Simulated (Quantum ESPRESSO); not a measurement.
**Quantum ESPRESSO run on AlV₂C (P6_3/mmc, 8 atoms in the cell): self-consistent single point**

Method of the run: PBE, SSSP 1.1.2 efficiency (PBE) pseudopotentials (plane waves; Quantum ESPRESSO).

This input was run:

```fortran
&CONTROL
  calculation = 'scf'
  prefix = 'pwscf'
  outdir = './out'
  pseudo_dir = './'
  tprnfor = .true.
  tstress = .true.
/
&SYSTEM
  ibrav = 4
  celldm(1) = 5.4644129965
  celldm(3) = 4.538308420973
  nat = 8
  ntyp = 3
  ecutwfc = 50
  ecutrho = 400
  occupations = 'smearing'
  smearing = 'gaussian'
  degauss = 0.0147
/
&ELECTRONS
  conv_thr = 1.0d-10
  mixing_beta = 0.7
/
ATOMIC_SPECIES
Al    26.9815  Al.pbe-n-kjpaw_psl.1.0.0.UPF
V     50.9415  v_pbe_v1.4.uspp.F.UPF
C     12.0110  C.pbe-n-kjpaw_psl.1.0.0.UPF
ATOMIC_POSITIONS {alat}
Al    0.0000000000    0.5773502692    1.1345771052
Al    0.5000000000    0.2886751346    3.4037313157
V     0.0000000000    0.5773502692    2.6611732919
V     0.5000000000    0.2886751346    1.8771351291
V     0.5000000000    0.2886751346    0.3920190814
V     0.0000000000    0.5773502692    4.1462893396
C     0.0000000000    0.0000000000    0.0000000000
C     0.0000000000    0.0000000000    2.2691542105
K_POINTS {automatic}
7 7 2  0 0 0
```

Log, with long lists cut:

```
     file Al.pbe-n-kjpaw_psl.1.0.0.UPF: wavefunction(s)  3S 3P renormalized
     file C.pbe-n-kjpaw_psl.1.0.0.UPF: wavefunction(s)  2S 2P renormalized
     G-vector sticks info
     --------------------
     sticks:   dense  smooth     PW     G-vecs:    dense   smooth      PW
     Sum         823     421    121                86635    30735    5125

     bravais-lattice index     =            4
     lattice parameter (alat)  =       5.4644  a.u.
     unit-cell volume          =     641.2911 (a.u.)^3
     number of atoms/cell      =            8
     number of atomic types    =            3
     number of electrons       =        66.00
     number of Kohn-Sham states=           40
     kinetic-energy cutoff     =      50.0000  Ry
     charge density cutoff     =     400.0000  Ry
     scf convergence threshold =      1.0E-10
     mixing beta               =       0.7000
     number of iterations used =            8  plain     mixing
     Exchange-correlation= SLA  PW   PBX  PBC
                           (   1   4   3   4   0   0   0)

     crystal axes: (cart. coord. in units of alat)
               a(1) = (   1.000000   0.000000   0.000000 )
               a(2) = (  -0.500000   0.866025   0.000000 )
               a(3) = (   0.000000   0.000000   4.538308 )

     reciprocal axes: (cart. coord. in units 2 pi/alat)
               b(1) = (  1.000000  0.577350 -0.000000 )
               b(2) = (  0.000000  1.154701  0.000000 )
               b(3) = (  0.000000 -0.000000  0.220346 )

     ./Al.pbe-n-kjpaw_psl.1.0.0.UPF
     Pseudo is Projector augmented-wave + core cor, Zval =  3.0
     Shape of augmentation charge: PSQ
     Using radial grid of 1135 points,  6 beta functions with:
     Q(r) pseudized with 0 coefficients

     ./v_pbe_v1.4.uspp.F.UPF
     Pseudo is Ultrasoft + core correction, Zval = 13.0
     Using radial grid of  853 points,  6 beta functions with:
     Q(r) pseudized with  8 coefficients,  rinner =    1.100   1.100   1.100
                                                       1.100   1.100

     ./C.pbe-n-kjpaw_psl.1.0.0.UPF
     Pseudo is Projector augmented-wave + core cor, Zval =  4.0
     Shape of augmentation charge: PSQ
     Using radial grid of 1073 points,  4 beta functions with:
     Q(r) pseudized with 0 coefficients

     atomic species   valence    mass     pseudopotential
     Al                3.00    26.98150     Al( 1.00)
     V                13.00    50.94150     V ( 1.00)
     C                 4.00    12.01100     C ( 1.00)

     24 Sym. Ops., with inversion, found (12 have fractional translation)

   Cartesian axes

     site n.     atom                  positions (alat units)
         1        Al     tau(   1) = (   0.0000000   0.5773503   1.1345771  )
         2        Al     tau(   2) = (   0.5000000   0.2886751   3.4037313  )
         3        V      tau(   3) = (   0.0000000   0.5773503   2.6611733  )
         4        V      tau(   4) = (   0.5000000   0.2886751   1.8771351  )
         5        V      tau(   5) = (   0.5000000   0.2886751   0.3920191  )
         6        V      tau(   6) = (   0.0000000   0.5773503   4.1462893  )
         7        C      tau(   7) = (   0.0000000   0.0000000   0.0000000  )
         8        C      tau(   8) = (   0.0000000   0.0000000   2.2691542  )

     number of k points=    16  Gaussian smearing, width (Ry)=  0.0147
                       cart. coord. in units 2pi/alat
        k(    1) = (   0.0000000   0.0000000   0.0000000), wk =   0.0204082
        k(    2) = (   0.0000000   0.0000000  -0.1101732), wk =   0.0204082
        k(    3) = (   0.0000000   0.1649572   0.0000000), wk =   0.1224490
   [... 13 lines left out ...]

     Dense  grid:    86635 G-vectors     FFT dimensions: (  36,  36, 160)

     Smooth grid:    30735 G-vectors     FFT dimensions: (  25,  25, 120)

     Initial potential from superposition of free atoms

     starting charge      65.9904, renormalised to      66.0000

     negative rho (up, down):  2.532E-03 0.000E+00

     Self-consistent Calculation

     iteration #  1     ecut=    50.00 Ry     beta= 0.70
     Davidson diagonalization with overlap
     ethr =  1.00E-02,  avg # of iterations =  2.0

     negative rho (up, down):  3.857E-03 0.000E+00

     total energy              =    -695.06473667 Ry
     estimated scf accuracy    <       2.29798672 Ry

     iteration #  2     ecut=    50.00 Ry     beta= 0.70
     Davidson diagonalization with overlap
     ethr =  3.48E-03,  avg # of iterations =  5.5

     negative rho (up, down):  3.194E-03 0.000E+00

     total energy              =    -694.41644699 Ry
     estimated scf accuracy    <      13.40410369 Ry

     iteration #  3     ecut=    50.00 Ry     beta= 0.70
     Davidson diagonalization with overlap
     ethr =  3.48E-03,  avg # of iterations =  4.4

     negative rho (up, down):  3.017E-03 0.000E+00

     total energy              =    -696.41687025 Ry
     estimated scf accuracy    <       0.46234222 Ry

   [... 14 blocks of this kind left out ...]

     iteration # 18     ecut=    50.00 Ry     beta= 0.70
     Davidson diagonalization with overlap
     ethr =  4.21E-13,  avg # of iterations =  1.5

     negative rho (up, down):  3.425E-03 0.000E+00

     total energy              =    -696.50189562 Ry
     estimated scf accuracy    <          2.3E-10 Ry

     iteration # 19     ecut=    50.00 Ry     beta= 0.70
     Davidson diagonalization with overlap
     ethr =  3.44E-13,  avg # of iterations =  2.8

     negative rho (up, down):  3.425E-03 0.000E+00

     End of self-consistent calculation

          k = 0.0000 0.0000 0.0000 (  3871 PWs)   bands (ev):

   -50.4856 -50.4856 -50.4298 -50.4298 -24.5304 -24.5281 -24.2063 -24.2039
   -24.1492 -24.1492 -24.1491 -24.1491 -24.1125 -24.1125 -24.1124 -24.1124
     1.2707   1.3626   4.8296   5.4328   7.3210   8.3672  10.7240  10.7240
    10.7269  10.7269  10.8850  11.8026  12.8962  13.2361  13.6502  13.6502
    13.6659  13.6659  14.4841  14.4841  14.5231  14.5231  15.2358  15.2359

          k = 0.0000 0.0000-0.1102 (  3812 PWs)   bands (ev):

   -50.4856 -50.4856 -50.4298 -50.4298 -24.5292 -24.5292 -24.2051 -24.2051
   -24.1491 -24.1491 -24.1491 -24.1491 -24.1125 -24.1125 -24.1125 -24.1125
     1.3153   1.3153   5.0923   5.0923   7.8478   7.8478  10.7254  10.7254
    10.7254  10.7254  11.3459  11.3459  13.1004  13.1004  13.6581  13.6581
    13.6581  13.6581  14.5030  14.5030  14.5030  14.5030  15.2622  15.2622

   [... 14 blocks of this kind left out ...]

     the Fermi energy is    13.8946 ev

!    total energy              =    -696.50189562 Ry
     estimated scf accuracy    <          3.7E-12 Ry
     smearing contrib. (-TS)   =      -0.00911116 Ry
     internal energy E=F+TS    =    -696.49278447 Ry

     The total energy is F=E-TS. E is the sum of the following terms:
     one-electron contribution =    -375.83510910 Ry
     hartree contribution      =     217.01199542 Ry
     xc contribution           =     -93.19052732 Ry
     ewald contribution        =    -362.74298153 Ry
     one-center paw contrib.   =     -81.73616194 Ry

     convergence has been achieved in  19 iterations

     negative rho (up, down):  3.425E-03 0.000E+00

     Forces acting on atoms (cartesian axes, Ry/au):

     atom    1 type  1   force =     0.00000000   -0.00000000   -0.00000000
     atom    2 type  1   force =     0.00000000    0.00000000    0.00000000
     atom    3 type  2   force =     0.00000000    0.00000000   -0.01143448
     atom    4 type  2   force =    -0.00000000    0.00000000    0.01143448
     atom    5 type  2   force =     0.00000000   -0.00000000   -0.01143448
     atom    6 type  2   force =     0.00000000    0.00000000    0.01143448
     atom    7 type  3   force =     0.00000000    0.00000000    0.00000000
     atom    8 type  3   force =     0.00000000   -0.00000000   -0.00000000

     Total force =     0.022869     Total SCF correction =     0.000004

     negative rho (up, down):  3.425E-03 0.000E+00
          total   stress  (Ry/bohr**3)                   (kbar)     P=       12.55
   0.00011657   0.00000000   0.00000000           17.15        0.00        0.00
   0.00000000   0.00011657  -0.00000000            0.00       17.15       -0.00
   0.00000000  -0.00000000   0.00002277            0.00       -0.00        3.35

   JOB DONE.
```

The run converged in 19 iterations.

The starting cell comes from a database of computed structures (which also holds hypothetical and non-ambient phases and stackings), without a prior relaxation at this level. Its lattice was rescaled by a random factor within 2.5 % of one. Spin polarisation is off.

Cost on one core of a shared machine: roughly 70 s.
